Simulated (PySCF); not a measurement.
Proton-shift isomers of Oc1ccccn1. Isolated molecules, 0 K electronic values unless said otherwise. One relaxed conformer stands for each flexible species; it need not be the lowest. Strings in code marks are SMILES.

The brightest of the four lowest singlets (TDA) from two functionals at the same geometries (PBE0-D4/def2-SVP), both in PySCF: PBE-D3(BJ)/def2-TZVP and PBE0-D4/def2-TZVP. Excitations are Tamm–Dancoff values on a coarser integration grid. The basis has no diffuse functions, so Rydberg states are missing or too high.

```csv
species,PBE-D3(BJ)/def2-TZVP (eV)
`n1ccccc1O` (H–O–C–N torsion 0°),6.13
`O=C1CC=CC=N1`,4.73
`O=c1cccc[nH]1`,4.33
```

**Question.** What does PBE0-D4/def2-TZVP give for each?

**Answer.** 
- `n1ccccc1O` (H–O–C–N torsion 0°): 5.30
- `O=C1CC=CC=N1`: 5.02
- `O=c1cccc[nH]1`: 4.69
Over these rows, drawn at random from the members with no instability flagged (it was tested for open shells, ions and some series alone), PBE minus PBE0-D4: mean +0.06 eV, from -0.35 eV to +0.83 eV.
